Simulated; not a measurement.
Subject: the energy of the reaction as written. Reaction: 2 cell B → cell A + Al (fcc). A negative value means that the right-hand side lies lower.

Cell A: a cell of composition Al71, 2.64 g/cm³, strained in plane, with a, b and their angle held at those of Al (fcc, Fm-3m); spin state with PBE: run without spin, k-point mesh 6×4×2.
```yaml
crystal:
  lattice:
    - [5.71255, -0.00011, 0.13829]
    - [-0.00016, 8.57133, 0.01310]
    - [0.60003, 0.03788, 24.58558]
  atoms:
    - { symbol: Al, position: [0.09578, 0.08782, 0.01237] }
    - { symbol: Al, position: [0.99841, 0.67341, 0.17656] }
    - { symbol: Al, position: [0.48497, 0.22465, 0.23354] }
    - { symbol: Al, position: [0.46430, 0.89874, 0.40105] }
    - { symbol: Al, position: [0.46327, 0.40135, 0.48520] }
    - { symbol: Al, position: [0.25458, 0.83998, 0.08494] }
    - { symbol: Al, position: [0.25362, 0.38662, 0.14763] }
    - { symbol: Al, position: [0.20817, 0.60805, 0.36599] }
    - { symbol: Al, position: [0.20602, 0.18344, 0.41825] }
    - { symbol: Al, position: [0.23763, 0.94244, 0.20626] }
    - { symbol: Al, position: [0.23200, 0.50505, 0.25572] }
    - { symbol: Al, position: [0.22292, 0.05594, 0.31388] }
    - { symbol: Al, position: [0.21994, 0.68710, 0.47041] }
    - { symbol: Al, position: [0.50768, 0.56527, 0.06716] }
    - { symbol: Al, position: [0.49152, 0.10311, 0.12711] }
    - { symbol: Al, position: [0.97603, 0.78169, 0.28838] }
    - { symbol: Al, position: [0.96807, 0.34198, 0.33907] }
    - { symbol: Al, position: [0.22032, 0.10867, 0.52288] }
    - { symbol: Al, position: [0.18839, 0.44437, 0.68308] }
    - { symbol: Al, position: [0.17876, 0.88604, 0.73879] }
    - { symbol: Al, position: [0.15659, 0.21007, 0.89953] }
    - { symbol: Al, position: [0.16047, 0.67993, 0.96846] }
    - { symbol: Al, position: [0.45134, 0.28275, 0.60003] }
    - { symbol: Al, position: [0.44261, 0.72273, 0.65695] }
    - { symbol: Al, position: [0.40106, 0.49731, 0.87968] }
    - { symbol: Al, position: [0.38812, 0.93498, 0.92453] }
    - { symbol: Al, position: [0.45886, 0.84125, 0.55037] }
    - { symbol: Al, position: [0.43381, 0.16933, 0.71077] }
    - { symbol: Al, position: [0.42464, 0.60636, 0.76622] }
    - { symbol: Al, position: [0.41826, 0.05134, 0.81831] }
    - { symbol: Al, position: [0.40298, 0.35591, 0.98652] }
    - { symbol: Al, position: [0.20424, 0.55632, 0.57466] }
    - { symbol: Al, position: [0.19627, 0.00439, 0.63207] }
    - { symbol: Al, position: [0.17153, 0.33189, 0.79304] }
    - { symbol: Al, position: [0.15855, 0.76923, 0.84671] }
    - { symbol: Al, position: [0.57693, 0.02213, 0.01530] }
    - { symbol: Al, position: [0.49260, 0.67506, 0.17584] }
    - { symbol: Al, position: [0.98682, 0.22504, 0.23318] }
    - { symbol: Al, position: [0.96418, 0.89844, 0.40151] }
    - { symbol: Al, position: [0.96278, 0.40106, 0.48571] }
    - { symbol: Al, position: [0.76621, 0.83059, 0.09110] }
    - { symbol: Al, position: [0.74957, 0.39714, 0.15600] }
    - { symbol: Al, position: [0.70744, 0.60762, 0.36716] }
    - { symbol: Al, position: [0.70623, 0.18281, 0.41781] }
    - { symbol: Al, position: [0.74190, 0.28082, 0.05809] }
    - { symbol: Al, position: [0.74041, 0.94375, 0.20470] }
    - { symbol: Al, position: [0.73038, 0.50958, 0.25869] }
    - { symbol: Al, position: [0.72295, 0.05628, 0.31293] }
    - { symbol: Al, position: [0.71918, 0.68720, 0.47102] }
    - { symbol: Al, position: [0.01690, 0.55357, 0.06849] }
    - { symbol: Al, position: [0.00861, 0.10965, 0.12553] }
    - { symbol: Al, position: [0.47649, 0.78192, 0.28789] }
    - { symbol: Al, position: [0.46643, 0.34175, 0.33932] }
    - { symbol: Al, position: [0.71990, 0.10825, 0.52254] }
    - { symbol: Al, position: [0.68743, 0.44398, 0.68332] }
    - { symbol: Al, position: [0.67852, 0.88605, 0.73845] }
    - { symbol: Al, position: [0.65608, 0.21318, 0.90207] }
    - { symbol: Al, position: [0.65115, 0.66988, 0.96213] }
    - { symbol: Al, position: [0.95111, 0.28247, 0.60051] }
    - { symbol: Al, position: [0.94323, 0.72342, 0.65610] }
    - { symbol: Al, position: [0.90335, 0.50158, 0.87135] }
    - { symbol: Al, position: [0.89292, 0.93280, 0.92904] }
    - { symbol: Al, position: [0.96027, 0.84154, 0.54987] }
    - { symbol: Al, position: [0.93291, 0.16883, 0.71163] }
    - { symbol: Al, position: [0.92396, 0.60826, 0.76398] }
    - { symbol: Al, position: [0.91562, 0.04990, 0.81984] }
    - { symbol: Al, position: [0.93255, 0.39849, 0.97174] }
    - { symbol: Al, position: [0.70403, 0.55625, 0.57490] }
    - { symbol: Al, position: [0.69646, 0.00452, 0.63191] }
    - { symbol: Al, position: [0.66780, 0.33149, 0.79407] }
    - { symbol: Al, position: [0.65885, 0.77035, 0.84688] }
```

Cell B: a cell of composition Al36, 2.66 g/cm³, strained in plane, with a, b and their angle held at those of Al (fcc, Fm-3m); spin state with PBE: run without spin, k-point mesh 13×4×2.
```xyz
36
Lattice="2.8571 0.0000 0.0000 0.0000 8.5713 0.0000 0.0000 0.0000 24.7597" Properties=species:S:1:pos:R:3 pbc="T T T"
Al    -0.2327     0.0121     0.5371
Al    -0.2347     5.7262     4.4702
Al     2.6220     1.9190     5.8231
Al     2.6207     7.7181     9.9762
Al     2.6092     3.4416    12.0236
Al     1.1952     7.0925     2.4353
Al     1.1945     3.3066     3.8054
Al     1.1942     5.2099     9.0969
Al     1.1924     1.6023    10.3610
Al     1.1966     2.2948     1.2031
Al     1.1938     8.0682     5.1599
Al     1.1932     4.3161     6.4246
Al     1.1925     0.4812     7.8095
Al     1.1828     5.8988    11.6496
Al     2.6241     4.7451     1.8182
Al     2.6234     0.9081     3.2060
Al    -0.2359     6.7018     7.1957
Al    -0.2356     2.9296     8.4268
Al     1.1851     0.9403    12.9169
Al     1.1871     3.7975    16.8500
Al     1.1875     7.6047    18.2030
Al     1.1887     1.8056    22.3561
Al     1.2003     6.0821    24.4035
Al     2.6143     2.4312    14.8152
Al     2.6150     6.2171    16.1853
Al     2.6153     4.3138    21.4767
Al     2.6171     7.9214    22.7408
Al     2.6129     7.2289    13.5830
Al     2.6157     1.4555    17.5398
Al     2.6163     5.2076    18.8045
Al     2.6170     0.4712    20.1893
Al     2.6267     3.6249    24.0294
Al     1.1854     4.7786    14.1980
Al     1.1861     0.0443    15.5859
Al     1.1883     2.8219    19.5755
Al     1.1880     6.5942    20.8067
```

Reference: Al (fcc, Fm-3m), 1 atom in the cell, the relaxed perfect crystal repeated, atoms not moved again, k-point mesh 13×4×53 on the run's own vectors.

All numbers come from an electronic-structure code, plane waves with PAW, its PAW set soft_1, cutoff 420 eV, 500 eV for r2SCAN. The structures are at rest with PBE, within the held lattices; other levels are single points on them. Neutral cells; Fermi-Dirac smearing of at most 0.10 eV in the solids, energies taken to zero width. The lattices are those relaxed with PBE or held as stated, so at other levels the solids can be strained, which adds to the spread. Larger cells are relaxed from a start prepared with the learned potential CHGNet, on a coarser mesh till forces fall under 0.03 eV/Å, which some starts already meet. A dispersion term (D3(BJ), or D4 for r2SCAN) was computed beside these levels and is taken off wherever the name lacks it. Space groups of crystals are read within 0.01 Å. No zero-point or thermal terms. Cells are local rest points, mostly with their start's symmetry. No correction for cell size. The cells' k-point meshes differ in density, so the last digit is unsettled. Cell B has symmetry P2₁ within 0.02 Å and got no random move, so less symmetric positions, which may lie lower, weren't tried.

Problem. Estimate the value that r2SCAN returns for this input.

Solution. 0.52 eV, for 2 cell B → cell A + Al (fcc).

Problem. List the value at the remaining levels and say how far they part.

Solution. 
| Functional | value (eV) | less r2SCAN |
|---|---|---|
| PBE | 0.37 | -0.15 |

The levels shown span 0.15 eV, from PBE (0.37) to r2SCAN (0.52).
